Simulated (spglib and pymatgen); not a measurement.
**Dy2(InSn)3 structure problem**

An unreduced description of a crystal follows.

```
Dy2(InSn)3
1.0
    4.67376     4.68533     9.33713
    0.00000    -4.68533     9.33713
    4.67376     4.68533     0.00000
Dy In Sn
2 3 3
Direct
  0.40414   0.57893   0.49380
  0.90084   0.57893   0.99710
  0.65249   0.07893   0.24545
  0.40172   0.57893   0.99622
  0.90326   0.57893   0.49468
  0.15249   0.07893   0.74545
  0.15249   0.07893   0.24545
  0.65249   0.07893   0.74545
```

Problem. Reduce this cell to its standard setting and name the space group.

Solution. Orthorhombic, point group mmm, Pearson symbol oP8; the primitive cell holds 8 atoms. Sites, in one of the equivalent choices of origin:

Space group Pmmm (No. 47); a = 4.674 Å, b = 4.685 Å, c = 9.337 Å, α = 90.00°, β = 90.00°, γ = 90.00°

```tsv
atom	site	symmetry	x	y	z
Dy	2q	mm2	0.0000	0.0000	0.2483
In	2t	mm2	0.5000	0.5000	0.2508
In	1g	mmm	0.0000	0.5000	0.5000
Sn	1e	mmm	0.0000	0.5000	0.0000
Sn	1d	mmm	0.5000	0.0000	0.5000
Sn	1b	mmm	0.5000	0.0000	0.0000
```

Coordinates from mp-1225415 of the Materials Project (computed, not measured). By spglib and pymatgen, symprec 0.01 Å.
